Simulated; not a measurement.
## Convergence series on a sheet of HgF2 (3 atoms in the cell)

```
HgF2
1.0
    3.12521     0.00000     0.00000
   -1.56261     2.70652     0.00000
    0.00000     0.00000    16.54097
Hg F
1 2
Direct
  0.00000   0.00000   0.50000
  0.33333   0.66667   0.57681
  0.66667   0.33333   0.42319
```

Computed with PBE (plane waves, PAW).

The starting cell was generated: these elements placed on a structure prototype, without a prior relaxation; it need not be a known phase or ordering of this composition. Spin-orbit coupling is off. In the base run, forces exceed 1 eV/Å.

Held fixed: basis.ecutwfc = 420 eV; kpoints.mp_grid.grid = 8 8 1; hamiltonian.xc = pbe; hamiltonian.pseudopotentials = {kind: paw} (the program's default PAW files); scf.occupations.method = methfessel_paxton; scf.occupations.width = 0.1 eV.

ΔF is the free energy per atom less that of the last row (16).

The series runs over basis.ecutrho_ratio = 2; 3; 4; 5; 6; 8; 10; 12; 16.

**Question.** From which setting on does the largest force stay within 0.01 eV/Å of the last one?

**Answer.** From basis.ecutrho_ratio = 3 on; the one before it is off by 0.019 eV/Å. The value it settles on is 1.677 eV/Å at this level of theory and with the other settings as held.

| basis.ecutrho_ratio | ΔF (meV/atom) | largest force (eV/Å) | gap on the mesh (eV) |
|---|---|---|---|
| 2 | -7.5 | 1.658 | 1.843 |
| 3 | 0.10 | 1.677 | 1.844 |
| 4 | 0.00 | 1.677 | 1.844 |
| 5 | 0.01 | 1.677 | 1.844 |
| 6 | 0.01 | 1.677 | 1.844 |
| 8 | 0.00 | 1.677 | 1.844 |
| 10 | 0.00 | 1.677 | 1.844 |
| 12 | 0.00 | 1.677 | 1.844 |
| 16 | 0.00 | 1.677 | 1.844 |

The gap is read on the k-point mesh of the run and can differ from the gap over the whole zone at this level.

Keys are those of the program.
